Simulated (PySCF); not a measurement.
Gas-phase reaction: 4 SiCl + 5 ClF ⇌ 3 SiCl3F + SiF2

Energies from PySCF, thermal terms from the rigid-rotor harmonic-oscillator model, ideal gas at 1 bar. † marks an energy on the PBE0/def2-TZVP geometry and frequencies; other levels use their own. CCSD(T) freezes the core. 6-31G* has spherical d functions here. Open shells (unrestricted): SiCl (multiplicity 2, electronic degeneracy 4); the rest are closed-shell singlets. Spin-orbit splitting is ignored; it lowers the true energy and changes the entropy of SiCl. CCSD(T) isn't extrapolated to the basis-set limit; its ΔH°(298 K) is -3475.9 kJ in def2-SVP and -3590.3 kJ in def2-TZVPP. The harmonic model lacks anharmonicity and excited electronic states, which grow with temperature; levels with a mode under 35 cm⁻¹ are left out.

ΔH° and ΔS° at 298 K: CCSD(T)/def2-SVP† -3476 kJ, -791 J/K; HF/6-31G* -3426 kJ, -803 J/K; M06-2X/def2-TZVP† -3622 kJ, -791 J/K; r2SCAN/def2-TZVP† -3633 kJ, -791 J/K; ωB97M-V/def2-TZVP† -3609 kJ, -791 J/K.

Task: With the heat capacities included, give log10 K (1 bar) at 500, 600, 800, 1000, 1800 K from CCSD(T)/def2-SVP†, HF/6-31G*, M06-2X/def2-TZVP†, r2SCAN/def2-TZVP†, ωB97M-V/def2-TZVP†.

Result: 
| T (K) | CCSD(T)/def2-SVP† | HF/6-31G* | M06-2X/def2-TZVP† | r2SCAN/def2-TZVP† | ωB97M-V/def2-TZVP† |
|---|---|---|---|---|---|
| 500 | 321.9 | 316.0 | 337.2 | 338.3 | 335.7 |
| 600 | 261.5 | 256.4 | 274.2 | 275.1 | 273.0 |
| 800 | 186.0 | 182.1 | 195.6 | 196.3 | 194.7 |
| 1000 | 140.9 | 137.6 | 148.5 | 149.1 | 147.8 |
| 1800 | 61.0 | 58.8 | 65.3 | 65.6 | 64.9 |
